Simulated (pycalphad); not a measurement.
Computed with pycalphad from the COST 507 light-alloy database (1999), at 1 atm. No gas phase is included, though pure Zn would boil below 1450 K. The database dates from 1999; later assessments differ in places, in temperatures and in the compounds included. Kinetics are ignored, which matters at the lower temperatures.

Molar enthalpy of Zn-78.9Cu (at.%) in equilibrium (SER reference):

```tsv
T (K)	H (kJ/mol)	phases
1450	38.78	LIQUID
1390	36.90	LIQUID
1330	35.02	LIQUID
1290	33.78	LIQUID
1270	33.16	LIQUID
1230	20.22	FCC_A1
1210	19.63	FCC_A1
1150	17.85	FCC_A1
1090	16.08	FCC_A1
1030	14.32	FCC_A1
970	12.57	FCC_A1
910	10.83	FCC_A1
850	9.11	FCC_A1
790	7.40	FCC_A1
730	5.71	FCC_A1
670	4.04	FCC_A1
610	2.40	FCC_A1
550	0.78	FCC_A1
490	-0.81	FCC_A1
430	-2.38	FCC_A1
370	-3.92	FCC_A1
```

Cooling from 1270 K to 1230 K, across the freezing range, releases 12.9 kJ/mol, or 202 J/g. The slope is 31 J/(mol K) in the liquid and 30 J/(mol K) just below the solidus, where it includes any heat of precipitation. Liquidus 1267 K, solidus 1243 K. Changes were sought between steps of 20 K, so a narrower field can be missed.

FCC_A1 is fcc.
